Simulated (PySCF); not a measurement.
The same groups moved round the core (benzothiophene cyano+silyl). Gas-phase values, no solvent. Strings in code marks are SMILES.

Level of theory: PBE-D3(BJ)/def2-TZVP // PBE-D3(BJ)/def2-SVP (PySCF). All candidates: neutral, multiplicity 1. 

- LUMO: -2.65 eV
- dipole moment: 4.91 D
- HOMO–LUMO gap: 3.46 eV

Identify which member has these values.
(A) `N#Cc1ccc([SiH3])c2ccsc12`
(B) `N#Cc1c([SiH3])ccc2ccsc12`
(C) `N#Cc1cc2c([SiH3])cccc2s1`
(D) `N#Cc1cc([SiH3])c2sccc2c1`

D, `N#Cc1cc([SiH3])c2sccc2c1`. The others give `N#Cc1cc2c([SiH3])cccc2s1`: -3.05 eV, 4.98 D, 3.09 eV; `N#Cc1c([SiH3])ccc2ccsc12`: -2.88 eV, 5.10 D, 3.13 eV; `N#Cc1ccc([SiH3])c2ccsc12`: -2.95 eV, 4.26 D, 3.11 eV
